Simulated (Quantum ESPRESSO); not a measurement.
## K$_{2}$LiLuCl$_{6}$ (changed cell): field gradients at the nuclei

```yaml
crystal:
  lattice:
    - [0.00000, 5.19170, 5.03749]
    - [5.19170, 0.00000, 5.03749]
    - [5.19170, 5.19170, 0.00000]
  atoms:
    - { symbol: K, position: [0.75000, 0.75000, 0.75000] }
    - { symbol: K, position: [0.25000, 0.25000, 0.25000] }
    - { symbol: Li, position: [0.50000, 0.50000, 0.50000] }
    - { symbol: Lu, position: [0.00000, 0.00000, 0.00000] }
    - { symbol: Cl, position: [0.74971, 0.25029, 0.25029] }
    - { symbol: Cl, position: [0.25029, 0.74971, 0.74971] }
    - { symbol: Cl, position: [0.25029, 0.74971, 0.25029] }
    - { symbol: Cl, position: [0.74971, 0.25029, 0.74971] }
    - { symbol: Cl, position: [0.25615, 0.25615, 0.74385] }
    - { symbol: Cl, position: [0.74385, 0.74385, 0.25615] }
```
The cell was made here from a computed Materials Project entry: strained by -2 % along the cube axis and by +1 % across it, atoms relaxed (PBE without dispersion, pw.x of a modified build of Quantum ESPRESSO, symmetry kept). The parent is K2LiLuCl6 in Fm-3m; whether this form has been observed was not checked. Stability against distortions was not tested. The run has no spin polarisation.

Principal values are ordered |Vxx| ≤ |Vyy| ≤ |Vzz|, η = (Vxx − Vyy)/Vzz, and C_Q = eQVzz/h is given by its size. Cores are frozen. Against all-electron runs on small test molecules, this scheme's |Vzz| missed by −3 to −9 % on Cl. Lu had no test against all-electron runs. Spin–orbit coupling is left out, a limit on Lu. The structure is static (0 K, no zero-point motion).

Quadrupole moments taken as inputs (sizes, barn, from the tables of PySCF and pymatgen): ³⁹K 0.0585, ⁷Li 0.0401, ¹⁷⁵Lu 3.49, ³⁵Cl 0.0817.

Task: What do the calculations give at each independent site (field gradients by a PBE PAW density (pw.x of Quantum ESPRESSO, JTH datasets) with the all-electron reconstruction of Petrilli and co-workers, 25 Ha, k-mesh 4×4×4 through Γ)?

Result: 
```
site                    site symmetry  Vzz (a.u.)   η_Q       ∣C_Q∣ (MHz)
----------------------  -------------  ----------  ----  ----------------
K (atoms 1, 2)                   -4m2  under 0.02     –  under 0.27 (³⁹K)
Li (atom 3)                     4/mmm  under 0.02     –  under 0.19 (⁷Li)
Lu (atom 4)                     4/mmm      -0.138  0.00       113 (¹⁷⁵Lu)
Cl1 (atoms 5, 6, 7, 8)            m2m       0.522  0.10       10.0 (³⁵Cl)
Cl2 (atoms 9, 10)                 4mm       0.542  0.00       10.4 (³⁵Cl)
```
